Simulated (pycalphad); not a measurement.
All values are pycalphad results on the COST 507 light-alloy database (1999) (1 atm), not direct measurements. The data set is of 1999 and partly superseded. Phase fractions are per mole of atoms.

Give the equilibrium state of Zr-59.6Sn (at.%) at 1125 K.

SN2ZR, fraction 0.758, with 66.7 Sn at.%; SN3ZR5, fraction 0.242, with 37.5 Sn at.%.

Give the equilibrium state of Zr-59.6Sn (at.%) at 1475 K.


```
T = 1475.00 K, P = 101325 Pa, N = 1 mol of atoms
G = -166143 J/mol, H = -11890 J/mol, S = 104.58 J/(mol K)  (SER reference)
chemical potentials (J/mol): Zr -219605, Sn -129904
phase             fraction      x(Zr)      x(Sn)
LIQUID              0.5263     0.2051     0.7949
SN3ZR5              0.4737     0.6250     0.3750
```

Database names, with the compositions (at.%) that they take in these runs: SN3ZR5: Zr 62 Sn 38; SN2ZR: Sn 67 Zr 33.
